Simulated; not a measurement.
Species: C3H8O, SMILES `CC(C)O` (C–C–O–H torsion 178°) (charge 0, multiplicity 1).

### Question
Give a relaxed geometry from B3LYP-D3(BJ)/def2-TZVP.

### Answer
Several could match; the one computed here: the end point of this relaxation, one of several conformers (outside a Z-matrix the atoms follow the SMILES, hydrogens last).
Z-matrix (Å, degrees):
```
C
H 1 1.0990
O 1 1.4324 2 109.03
H 3 0.9632 1 108.54 2 -65.30
C 1 1.5170 2 108.79 3 115.68
H 5 1.0901 1 110.40 2 -60.48
H 5 1.0911 6 108.64 1 -121.46
H 5 1.0918 6 108.33 7 -117.85
C 1 1.5226 2 108.88 3 -121.34
H 9 1.0918 1 110.23 2 179.97
H 9 1.0921 10 108.60 1 -121.70
H 9 1.0933 10 108.31 11 -116.63
```
